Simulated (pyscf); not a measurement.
Structures and frequencies: ωB97X-D3(BJ)/def2-SVP in PySCF.

### Question
`[CH3][Mg][SH]` + `[CH4]` → `[CH3][Mg][CH3]` + `[SH2]`
Surface: singlet. Broken: Mg–S, C–H. Formed: C–Mg, H–S. Give ΔE‡ and ΔE from ωB97M-D3(BJ)/def2-TZVP, relative to the separated reactants.

### Answer
ΔE‡ = 1.74 eV, ΔE = +1.62 eV. Zero-point energy shifts the barrier by -0.10 eV. It is a four-centre exchange, with an imaginary mode of 904i cm⁻¹. On the reactant side the descent ends in a complex (not fully relaxed), 0.18 eV under the separated species and 1.88 eV under the saddle at ωB97X-D3(BJ)/def2-TZVP. On the product side the descent ends in an adduct with a Mg–S contact, 0.46 eV under the separated species and 0.43 eV under the saddle at ωB97X-D3(BJ)/def2-TZVP. What is counted as broken (Mg–S) persists as a longer contact in the product adduct; parting that adduct is a step of its own. This is the saddle that the search found; another between the same sides may lie lower.
